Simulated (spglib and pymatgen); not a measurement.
```cif
data_Ho64Mg16Ru16
_chemical_formula_sum 'Ho64 Mg16 Ru16'
_space_group_name_H-M_alt 'F-43m'
_space_group_IT_number 216
_space_group_name_Hall 'F -4 2 3'
_cell_length_a 13.60108
_cell_length_b 13.60108
_cell_length_c 13.60108
_cell_angle_alpha 90.000
_cell_angle_beta 90.000
_cell_angle_gamma 90.000
loop_
_atom_site_label
_atom_site_type_symbol
_atom_site_symmetry_multiplicity
_atom_site_Wyckoff_symbol
_atom_site_fract_x
_atom_site_fract_y
_atom_site_fract_z
_atom_site_occupancy
Ho1 Ho 16 e 0.34341 0.34341 0.34341 1
Ho2 Ho 24 f 0.00000 0.00000 0.18686 1
Ho3 Ho 24 g 0.25000 0.25000 0.56169 1
Mg1 Mg 16 e 0.57895 0.57895 0.57895 1
Ru1 Ru 16 e 0.13877 0.13877 0.13877 1
```

Which lines does a powder of this crystal give with neutron radiation (λ = 1.5401 Å)?

Simulated powder pattern, neutron, λ = 1.5401 Å (kinematic, ideal powder, no thermal factors, coherent scattering alone; the 30 strongest lines at most, above 1 %, up to 2θ = 90°):

```tsv
2θ (°)	I/Imax (%)	hkl
11.26	5.9	(111)
28.57	22	(331)
32.21	50	(422)
34.22	100	(511)+(333)
37.36	34	(440)
39.14	10	(531)
43.59	7.6	(533)
46.19	5.3	(444)
47.70	12	(711)+(551)
48.19	4.8	(640)
51.56	13	(731)+(553)
55.22	15	(733)
57.42	89	(660)+(822)
58.72	25	(555)+(751)
62.10	6.5	(911)+(753)
65.38	9.0	(931)
67.38	4.4	(844)
68.57	33	(933)+(755)
68.97	5.0	(860)+(10 0 0)
70.53	16	(10 2 0)+(862)
71.70	24	(951)+(773)
75.15	7.3	(10 4 0)+(864)
76.66	8.2	(10 4 2)
80.78	7.4	(955)+(11 3 1)
81.16	4.8	(10 4 4)+(882)
82.64	4.4	(10 6 0)+(866)
83.75	22	(973)+(11 3 3)
85.59	34	(884)+(12 0 0)
86.70	50	(11 5 1)+(777)
88.54	43	(10 6 4)+(12 2 2)
```

Structure: Materials Project mp-1212321, relaxed with DFT. Analysis: spglib and pymatgen, 0.01 Å.
